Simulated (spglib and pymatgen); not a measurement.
```
CELL_PARAMETERS angstrom
      4.22614    -1.57644     0.00000
      4.22614     1.57644     0.00000
     -1.20484     0.00000    12.94458
ATOMIC_POSITIONS crystal
  Cr 0.55420 0.55420 0.39640
  P  0.85010 0.85010 0.44580
  P  0.34940 0.34940 0.95060
  P  0.65170 0.65170 0.05370
  P  0.14960 0.14960 0.54160
  P  0.12260 0.12260 0.27110
  P  0.62390 0.62390 0.75970
  P  0.37870 0.37870 0.24530
  P  0.87480 0.87480 0.73460
  W  0.05480 0.05480 0.89640
  W  0.94600 0.94600 0.10710
  W  0.44410 0.44410 0.59760
```

Problem. Determine the space group and list the independent atoms.

Solution. Monoclinic, point group m, Pearson symbol mS24; the primitive cell holds 12 atoms. Sites, in one of the equivalent choices of origin:

Space group Cm (No. 8); a = 8.452 Å, b = 3.153 Å, c = 13.001 Å, α = γ = 90.00°, β = 95.32°

```csv
atom,site,symmetry,x,y,z
Cr,2a,m,0.4458,0.0000,0.6036
P,2a,m,0.1499,0.0000,0.5542
P,2a,m,0.1506,0.5000,0.0494
P,2a,m,0.3483,0.0000,0.9463
P,2a,m,0.3504,0.5000,0.4584
P,2a,m,0.3774,0.5000,0.7289
P,2a,m,0.3761,0.0000,0.2403
P,2a,m,0.1213,0.5000,0.7547
P,2a,m,0.1252,0.0000,0.2654
W,2a,m,0.4452,0.5000,0.1036
W,2a,m,0.0540,0.0000,0.8929
W,2a,m,0.0559,0.5000,0.4024
```

Coordinates from mp-1226193 of the Materials Project (computed, not measured). Analysis: spglib and pymatgen, 0.01 Å.
